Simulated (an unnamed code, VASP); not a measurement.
# SnTe2 in two plane-wave programs, part 2 of 2

One calculation is typed for both programs; each brings its own data sets. How far apart do they land? The cell is taken from a series of runs on this material, whose earlier steps may have relaxed, scaled, displaced or heated it; both programs get it as it stands.

VASP 6.6.1 and the unnamed code.

So far: The starting structure; VASP: zone-centre phonons, PBE, pair 1.

**3. The unnamed code: zone-centre phonons, PBE, pair 1**

Level of this step: the unnamed code beside VASP: Kohn-Sham DFT, plane waves, PBE (unnamed code).

The unnamed code runs on its PAW soft_1 files.

The same cell, functional, mesh and smearing now go to the unnamed code, which takes its cutoff from its data sets.

Input file input.yaml:

```yaml
crystal:
  lattice:
    - [3.7641606223, 0.0, 0.0]
    - [-1.8820803111, 3.2927865887, 0.0]
    - [0.0, 0.0, 32.41096548]
  atoms:
    - { symbol: Sn, position: [0.3347321603, 0.6694643206, 0.3085375537] }
    - { symbol: Te, position: [0.6659672532, 0.3319345064, 0.3751107368] }
    - { symbol: Te, position: [0.6659672532, 0.3319345064, 0.2419643705] }
  periodic: [true, true, false]
kpoints:
  mp_grid: { grid: [12, 12, 1] }
hamiltonian:
  xc: pbe
  pseudopotentials: { kind: paw, paw: { folder: soft_1 } }
scf:
  occupations: { method: methfessel_paxton, width: 0.2 }
output:
  eigenvalues: true
phonons:
  method: dfpt
```

Command:

```console
dft run input.yaml --threads 4 --pin off --max-ram 16384MiB --backend cpu --events-out ev --progress --plain --runs-dir out
```

Numbers of over 12 decimals in the logs are rounded to 6 here.

Log:

```text
Warning: crystal.symmetry: narrowed to the stabiliser of the run's FFT grids — unitary ops 4 → 2. A phonons.method: dfpt run fills in the rows of the dynamical matrix that it does not solve by its symmetry operations, which is exact only for operations that map its FFT grids onto themselves: filled in by any other, the frequencies could depend on the order in which like atoms are typed, or, by more than the grids' own error, on where the crystal sits among the grids' points. Excluded: 2 operations. The run can therefore solve more perturbations, solve them on more k-points, or both, and cost more. [rest of the remark cut]
Engine: dft, aarch64-unknown-linux-gnu
Pseudopotentials: kind: paw
Pseudopotential: Sn, paw, valence charge 14, recommended cutoff 420 eV (normal), soft_1/Sn.paw
Pseudopotential: Te, paw, valence charge 16, recommended cutoff 420 eV (normal), soft_1/Te.paw
Functional definition: PBE
  parameter kappa = 0.804
  parameter beta = 0.066725
  exchange = pbe_x(kappa = kappa, mu = beta*pi^2/3)
  correlation = pbe_c(beta = beta)
Crystal: 3 atoms, lattice volume = 401.720 Å³
Basis set: ecut = 420 eV, 7869 PW (Γ), exchange–correlation on 54×54×450 points (8 copies of the dense FFT grid, shifted against one another)
Bands: 28, of which v1, the nominal top of the filled ones, is band 23 counted from 1 (22 counted from 0)
Symmetry: 4 space group operations
k-points: 43 of 144 (irreducible under 2 space group operations, time reversal used)
Non-local potential: Sn, projectors of the file, l = 0: 2, l = 1: 2, l = 2: 2, l = 3: 1
Non-local potential: Te, projectors of the file, l = 0: 2, l = 1: 2, l = 2: 2, l = 3: 1
PAW form: soft (Blöchl's): semilocal exchange-correlation on the pseudo side does not see the compensation charge
PAW one-centre angular grid: Sn, 590 points (default); XC on 64 Gauss nodes
PAW one-centre angular grid: Te, 590 points (default); XC on 64 Gauss nodes
Initial density: superposition of atomic densities (neutral atoms: chi_scale 0, normalization atom)
Initial wavefunctions: pseudopotential atomic-orbital guess
Functional: x = pbe(κ = 0.804, μ = 0.219515), c = pbe(β = 0.066725)
iter 1 solved again at ethr=4.42e-4 eV; its pass at ethr=3.10e-3 eV (dr2=2.03e-1 eV) is discarded
SCF iter   1: F=—  HF=-19984.116538 eV  |F-HF|=—  |Δ(HF+E_count)|=         —  Δρ=5.99e-3  dr2=2.11e-1  ethr=4.42e-4  ⟨swp⟩=1.9  Hψ=10195  notcnv=0
preconditioner: auto → LDOS  [metal: Δε(μ)=0.029 eV  Ē_g=8.081 eV  σ=0.200 eV  W_gap=0.12  n_scr=18 (ndim 8)  ℏωp=7.4 eV  f_vac=0.734  D(μ)=1.92/eV (n_scr^D=8)  β→1.0]
SCF iter   2: F=—  HF=-19984.069717 eV  |F-HF|=—  |Δ(HF+E_count)|=   4.68e-2  S|Δr|=    0.00e0  Δρ=2.18e-3  dr2=2.26e-2  ethr=4.42e-4  ⟨swp⟩=3.3  Hψ=2563  notcnv=0
SCF iter   3: F=—  HF=-19984.070486 eV  |F-HF|=—  |Δ(HF+E_count)|=   7.69e-4  S|Δr|=    0.00e0  Δρ=1.03e-3  dr2=1.20e-2  ethr=4.91e-5  ⟨swp⟩=3.2  Hψ=2869  notcnv=0  defer=2
SCF iter   4: F=—  HF=-19984.068017 eV  |F-HF|=—  |Δ(HF+E_count)|=   2.47e-3  S|Δr|=    0.00e0  Δρ=3.79e-4  dr2=7.78e-4  ethr=2.61e-5  ⟨swp⟩=3.2  Hψ=2148  notcnv=0  defer=3
SCF iter   5: F=—  HF=-19984.067732 eV  |F-HF|=—  |Δ(HF+E_count)|=   2.84e-4  S|Δr|=    0.00e0  Δρ=6.70e-5  dr2=7.16e-5  ethr=1.69e-6  ⟨swp⟩=3.1  Hψ=2634  notcnv=0  defer=3
SCF iter   6: F=—  HF=-19984.067725 eV  |F-HF|=—  |Δ(HF+E_count)|=   7.24e-6  S|Δr|=    0.00e0  Δρ=1.63e-5  dr2=2.31e-6  ethr=1.56e-7  ⟨swp⟩=3.2  Hψ=1889  notcnv=0  defer=3
SCF iter   7: F=—  HF=-19984.067716 eV  |F-HF|=—  |Δ(HF+E_count)|=   8.68e-6  S|Δr|=    0.00e0  Δρ=5.52e-6  dr2=1.08e-7  ethr=5.03e-9  ⟨swp⟩=3.4  Hψ=2686  notcnv=0  defer=3
SCF iter   8: F=—  HF=-19984.067716 eV  |F-HF|=—  |Δ(HF+E_count)|=   4.56e-9  S|Δr|=    0.00e0  Δρ=1.10e-6  dr2=5.45e-9  ethr=2.34e-10  ⟨swp⟩=3.0  Hψ=2510  notcnv=0  defer=3
SCF iter   9: F=—  HF=-19984.067716 eV  |F-HF|=—  |Δ(HF+E_count)|=   8.07e-9  S|Δr|=    0.00e0  Δρ=1.78e-7  dr2=7.46e-11  ethr=1.18e-11  ⟨swp⟩=4.0  Hψ=2935  notcnv=0  defer=3
SCF iter  10: F=-19984.067716 eV  HF=-19984.067716 eV  |F-HF|=1.89e-10  |Δ(HF+E_count)|=   2.99e-9  S|Δr|=    0.00e0  Δρ=4.37e-8  dr2=6.35e-12  ethr=1.00e-12  ⟨swp⟩=16.7  Hψ=9577  notcnv=0
SCF 1 converged in 10 iterations: F = -19984.067716 eV  dr2 = 6.35e-12
  greatest PAW one-centre occupation: 0.998 electrons in one spin orbital (limit 2), on the Te atom at site 2 (counted from 0), in its partial waves of l = 2
DFPT response loops at Γ: preconditioner auto → none (partly filled bands, converged f_vac=0.737); β = 0.50; Broyden in place of MSR1
SCF converged after 10 iterations
Stability not checked: this state was not tested for a lower state beside it, because cold or Methfessel-Paxton smearing, or corrected tetrahedra, fill the levels in a way that the test cannot read (fill_not_monotonic; see scf.lower_state_search)
Free energy (F): -19984.067716 eV
Harris-Foulkes:  -19984.067716 eV  (|F-HF|=1.89e-10)
Internal energy: -19984.070822 eV  (E = F + TS)
E sigma→0 (E₀):  -19984.068493 eV
Entropy (-TS):   0.003105 eV (1.035 meV/atom)
Fermi energy:    -5.002759 eV
Step filling:    the computed levels leave a gap of 0.0231 eV = 0.1 smearing widths at the electron count; against every level under it full and every level over it empty, smearing changes F+E_penalty+E_count by +0.435 meV and its σ→0 estimate by -0.342 meV
--- Per-component energies (eV) ---
  E_band       = -1249.082959
  E_kinetic    = 509.293131
  E_local      = -96145.975888  (includes V_loc(G=0)·N_el)
  E_nonlocal   = 275.084537
  E_hartree    = 47752.494032
  E_xc         = -369.666662
  E_vxc        = -282.346570  (∫ρ·V_xc dr)
  E_paw        = -13708.789476  (= ΣΔE_a)
  E_vpaw       = -1110.126875  (= ΣTr[D̂ρ^β])
  E_aug_tail   = 0.000469  (compensation charges beyond the density's cutoff)
  E_ewald      = 41703.489035
  E_smearing   = 0.003105  (= −TS)
  E_closure    = -0.000000  (closes the sum)
  Σ components = -19984.067716   (vs F -19984.067716, Δ=0.00e0)
--- Band table (eV; the first three rows and the last of 43) ---
  k-point 0: bands = [... 19 lower, -4.4345, -4.3351, -4.2384, -3.8563, -3.7864, -1.0394 (-1.0396°), -0.7907 (-0.7907°), -0.7246, ... 1 higher]
  k-point 1: bands = [... 19 lower, -5.2922, -4.4533, -4.4170, -3.9832, -3.8902, -1.2585 (-1.2585°), -0.8007 (-0.8012°), -0.6355, ... 1 higher]
  k-point 2: bands = [... 19 lower, -6.5145, -5.6121, -4.8284, -4.1507, -3.9457, -2.0669, -0.5390 (-0.5389°), -0.4708, ... 1 higher]
  k-point 42: bands = [... 19 lower, -8.2152, -8.1194, -6.7130, -5.9300, -5.2228, -3.3492, -1.2155, -1.0447, ... 1 higher]
  ° read free of the cell's end (the report's vacuum.weakly_bound_levels)
--- Phonons (Γ-DFPT): 9 representative perturbations + reference, on 43 of 144 k-points (Σ response iterations 34) ---
  ASR residual: 2.206e-4 → 0.000e0 eV/Å²; symmetrization residual: 6.780e-5 eV/Å²
  The last average, over the group as it would stand without the narrowing to the FFT grids, took up to 2.134e-5 eV/Å² of the zone centre's force constants
  ASR residual per site (eV/Å²): 2.21e-4 7.12e-5 6.29e-5
  Γ frequencies (cm⁻¹): 0.00 0.00 0.00 53.54 54.25 84.65 85.10 106.60 108.30
  non-analytic LO–TO correction: not included (Born effective charges unavailable; polar crystals: no LO–TO splitting at Γ)
```

The job ended after 2.4 min (4 threads of Arm Neoverse V1, shared host; peak memory 1.9 GiB).

**4. Differences**

Known differences besides the potentials themselves: the unnamed code cuts the interaction across the vacuum, VASP repeats the sheet without a dipole correction; the data sets hold 46 valence electrons in the unnamed code (on its PAW soft_1 files) and 26 in VASP; the cutoff is 420 eV in the unnamed code and 500 eV in VASP. Total energies have different zeros and are not compared.

Both answers:

```tsv
quantity	unnamed code	VASP	difference
optical mode 1 (cm⁻¹)	53.5	53.7	-0.25 %
optical mode 2 (cm⁻¹)	54.2	54.4	-0.29 %
optical mode 3 (cm⁻¹)	84.7	84.9	-0.26 %
optical mode 4 (cm⁻¹)	85.1	85.5	-0.44 %
optical mode 5 (cm⁻¹)	106.6	106.8	-0.22 %
optical mode 6 (cm⁻¹)	108.3	109.1	-0.71 %
```

Modes are paired by rising frequency, not by their patterns, so a pair may set unlike modes beside each other; they are those without the splitting of longitudinal modes. Where the cell holds vacuum, a pressure given here is an average over it and none of the material.

**5. VASP: zone-centre phonons, PBE, pair 2**

Second derivatives magnify differences that forces hide, and they need a tight electronic threshold.

Input file INCAR:

```
SYSTEM = SnTe2
PREC = Accurate
ENCUT = 500
EDIFF = 1E-08
NELM = 120
ISMEAR = 1
SIGMA = 0.2
LREAL = .FALSE.
ALGO = Normal
GGA = PE
NBANDS = 19
LORBIT = 11
LWAVE = .FALSE.
LCHARG = .FALSE.
ISIF = 2
IBRION = 8
LASPH = .TRUE.
GGA_COMPAT = .FALSE.
NELMDL = -8
KPAR = 2
```

Input file POSCAR:

```
SnTe2
1.0
    3.8021824467      0.0000000000      0.0000000000
   -1.9010912234      3.2598587228      0.0000000000
    0.0000000000      0.0000000000     32.4109654800
Sn Te
1 2
Direct
    0.3319402351      0.6638804702      0.3085375537
    0.6673632157      0.3347264315      0.3751110418
    0.6673632157      0.3347264315      0.2419640656
```

Input file KPOINTS:

```
Automatic mesh
0
Gamma
12 12 1
0 0 0
```

Potentials, in the order of the species: Sn_d and Te (PBE family, release 64).

Command:

```console
mpirun -np 2 vasp_std
```

Log:

```text
[... set-up lines as in an earlier step ...]
 entering main loop
       N       E                     dE             d eps       ncg     rms          rms(c)
DAV:   1     0.157320506387E+03    0.15732E+03   -0.99443E+03  1978   0.972E+02
DAV:   2     0.500968554157E+01   -0.15231E+03   -0.14852E+03  2215   0.205E+02
DAV:   3    -0.933484288261E+01   -0.14345E+02   -0.14256E+02  2056   0.752E+01
DAV:   4    -0.983824216244E+01   -0.50340E+00   -0.50215E+00  2432   0.158E+01
[...]
DAV:  27    -0.979835858332E+01   -0.14491E-07    0.13362E-09  1438   0.360E-05    0.328E-05
DAV:  28    -0.979835861217E+01   -0.28850E-07    0.12386E-09  1250   0.380E-05    0.105E-05
DAV:  29    -0.979835861552E+01   -0.33474E-08    0.13503E-09  1265   0.203E-05
   1 F= -.97983586E+01 E0= -.97993857E+01  d E =0.308113E-02
 Linear response reoptimize wavefunctions to high precision
DAV:   1    -0.979835861999E+01   -0.44706E-08    0.13418E-09  1241   0.165E-05
DAV:   2    -0.979835861997E+01    0.25466E-10    0.13625E-09  1171   0.730E-06
[...]
RMM:  10    -0.396273874666E-01   -0.11493E-06    0.68075E-08  3390   0.471E-05    0.628E-06
RMM:  11    -0.396273651014E-01    0.22365E-07    0.70735E-08  3637   0.162E-05    0.313E-06
RMM:  12    -0.396273579323E-01    0.71690E-08   -0.13176E-08  3313   0.624E-06    0.972E-07
 first order change of Fermi-energy  -0.81203E-02
 force on displaced ion       2 direction 2 :   0.000  -1.210  -0.020
 Linear response progress:
  Degree of freedom:   6/  6
       N       E                     dE             d eps       ncg     rms          rms(c)
RMM:   1    -0.790197352738E-01   -0.79020E-01    0.63042E-02  3577   0.994E-01
RMM:   2    -0.787095305133E-01    0.31020E-03   -0.31364E-03  3106   0.258E-01    0.839E-02
RMM:   3    -0.787034803493E-01    0.60502E-05   -0.20032E-04  3175   0.773E-02    0.498E-02
RMM:   4    -0.787416820491E-01   -0.38202E-04   -0.58526E-05  3068   0.368E-02    0.315E-02
[...]
RMM:  15    -0.786847648450E-01   -0.35401E-07   -0.11250E-08  3330   0.591E-05    0.771E-06
RMM:  16    -0.786847761244E-01   -0.11279E-07    0.33190E-09  3328   0.250E-05    0.324E-06
RMM:  17    -0.786847855773E-01   -0.94529E-08    0.18685E-09  3107   0.214E-05    0.260E-06
 first order change of Fermi-energy   0.64242E+00
 force on displaced ion       2 direction 3 :   0.000  -0.017  -3.558
 Linear response finished
```

Parts of OUTCAR (step 5):

```text
  Total        0.2723560      0.1377477      0.0093779     -0.0000000      0.0000000      0.0000000
  in kB        1.0862352      0.5493781      0.0374018     -0.0000000      0.0000000      0.0000000
  external PRESSURE =       0.5576717 kB  Pullay stress =       0.0000000 kB

 POSITION                                       TOTAL-FORCE (eV/Angst)
 -----------------------------------------------------------------------------------
     -0.00000      2.16416     10.00000        -0.000000      0.000454      0.000000
      1.90109      1.09116     12.15771         0.000000     -0.000227      0.005229
      1.90109      1.09116      7.84229         0.000000     -0.000227     -0.005229
 -----------------------------------------------------------------------------------
    total drift:                                0.000000      0.000865      0.000086

[... 1 part as in an earlier step ...]

[... 1 further part left out ...]
```

**6. The unnamed code: zone-centre phonons, PBE, pair 2**

The same cell, functional, mesh and smearing now go to the unnamed code, which takes its cutoff from its data sets.

The cell is taken from a series of runs on this material, whose earlier steps may have relaxed, scaled, displaced or heated it; both programs get it as it stands.

input.yaml, the sections that differ from step 3:

```yaml
crystal:
  lattice:
    - [3.8021824467, 0.0, 0.0]
    - [-1.9010912234, 3.2598587228, 0.0]
    - [0.0, 0.0, 32.41096548]
  atoms:
    - { symbol: Sn, position: [0.3319402351, 0.6638804702, 0.3085375537] }
    - { symbol: Te, position: [0.6673632158, 0.3347264315, 0.3751110418] }
    - { symbol: Te, position: [0.6673632158, 0.3347264315, 0.2419640656] }
  periodic: [true, true, false]
# kpoints, hamiltonian, scf, output, phonons: as in step 3
```

Command:

```console
dft run input.yaml --threads 4 --pin off --max-ram 16384MiB --backend cpu --events-out ev --progress --plain --runs-dir out
```

Log:

```text
[...]
Crystal: 3 atoms, lattice volume = 401.720 Å³
Basis set: ecut = 420 eV, 7877 PW (Γ), exchange–correlation on 54×54×450 points (8 copies of the dense FFT grid, shifted against one another)
Bands: 28, of which v1, the nominal top of the filled ones, is band 23 counted from 1 (22 counted from 0)
Symmetry: 4 space group operations
[...]
k-point 42: bands = [... 19 lower, -8.2135, -8.0885, -6.7223, -5.9499, -5.2098, -3.3359, -1.2003, -1.0240, ... 1 higher]
  ° read free of the cell's end (the report's vacuum.weakly_bound_levels)
[...]
ASR residual: 2.985e-4 → 0.000e0 eV/Å²; symmetrization residual: 9.657e-5 eV/Å²
[...]
ASR residual per site (eV/Å²): 2.98e-4 4.71e-5 8.25e-5
  Γ frequencies (cm⁻¹): 0.00 0.00 0.00 53.52 54.31 84.63 85.13 106.66 108.27
[...]
[key lines of the parts left out:]
SCF converged after 10 iterations
Free energy (F): -19984.067746 eV
Fermi energy:    -5.002206 eV
```

Run time: 2.4 min. Hardware: 4 threads of Arm Neoverse V1, shared host; peak memory 1.9 GiB.

**7. Side by side**

What differs besides the data sets and the points named for the pairs above, as far as they apply: the data sets hold 46 valence electrons in the unnamed code (on its PAW soft_1 files) and 26 in VASP. Total energies have different zeros and are not compared.

Compared:

```tsv
quantity	unnamed code	VASP	difference
optical mode 1 (cm⁻¹)	53.5	53.6	-0.16 %
optical mode 2 (cm⁻¹)	54.3	54.5	-0.35 %
optical mode 3 (cm⁻¹)	84.6	84.8	-0.22 %
optical mode 4 (cm⁻¹)	85.1	85.8	-0.77 %
optical mode 5 (cm⁻¹)	106.7	106.9	-0.23 %
optical mode 6 (cm⁻¹)	108.3	109.1	-0.72 %
```

Modes are paired by rising frequency, not by their patterns, so a pair may set unlike modes beside each other; they are those without the splitting of longitudinal modes. Where the cell holds vacuum, a pressure given here is an average over it and none of the material.

**8. Outcome**

| Property | Result |
| --- | --- |
| r.m.s. difference of the optical zone-centre modes, each program's sorted by frequency (zone-centre phonons, PBE, pair 1) | 0.38 cm⁻¹ |
| difference in optical mode 6 (zone-centre phonons, PBE, pair 1) | -0.7 % |
| r.m.s. difference of the optical zone-centre modes, each program's sorted by frequency (zone-centre phonons, PBE, pair 2) | 0.45 cm⁻¹ |
| difference in optical mode 4 (zone-centre phonons, PBE, pair 2) | -0.8 % |

**Reading.** The r.m.s. difference of the optical zone-centre modes, each program's sorted by frequency is 0.38 cm⁻¹ (zone-centre phonons, PBE, pair 1). The data sets hold unlike numbers of valence electrons (46 in the unnamed code and 26 in VASP), so part of the differences may come from the potentials. Among the rows given in per cent, the largest difference of the zone-centre phonons, PBE, pair 1 pair is in optical mode 6, -0.7 %. Among the rows given in per cent, the largest difference of the zone-centre phonons, PBE, pair 2 pair is in optical mode 4, -0.8 %. Such differences can come from data sets, numerical settings and the points named under the comparisons, not from the functional's error against experiment.

[Lines on the potential files, build, host, timing and source positions are cut from VASP's logs without a mark.]

[Logs are printed without paths, hosts, clocks, repeated set-up lines and the standing remarks that a program may print on its own settings, such as how far it seeks lower states.]

[Hosts, paths, dates, database ids (printed as entryN), source tags and the programs' standing remarks are cut or masked in the printed files.]

[VASP runs that did not converge can be left out without a line of their own.]
